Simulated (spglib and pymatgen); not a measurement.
Ta3W: a form to analyse

Space group Fm-3m (No. 225); a = b = c = 6.5343 Å, α = β = γ = 90.00°

```json
[
 {"atom": "Ta", "site": "8c", "symmetry": "-43m", "x": "0.2500", "y": "0.2500", "z": "0.2500"},
 {"atom": "Ta", "site": "4b", "symmetry": "m-3m", "x": "0.5000", "y": "0.5000", "z": "0.5000"},
 {"atom": "W", "site": "4a", "symmetry": "m-3m", "x": "0.0000", "y": "0.0000", "z": "0.0000"}
]
```

### Question
List the strongest reflections for neutron radiation (λ = 1.5401 Å).

### Answer
Simulated powder pattern, neutron, λ = 1.5401 Å (kinematic, ideal powder, no thermal factors, coherent scattering alone; the 30 strongest lines at most, above 1 %, up to 2θ = 90°):

```tsv
2θ (°)	I/Imax (%)	hkl
23.56	1.1	(111)
38.94	100	(220)
56.25	27	(400)
70.53	77	(422)
83.62	32	(440)
```

Structure: Materials Project mp-1187206, relaxed with DFT. Analysis: spglib and pymatgen, 0.01 Å.
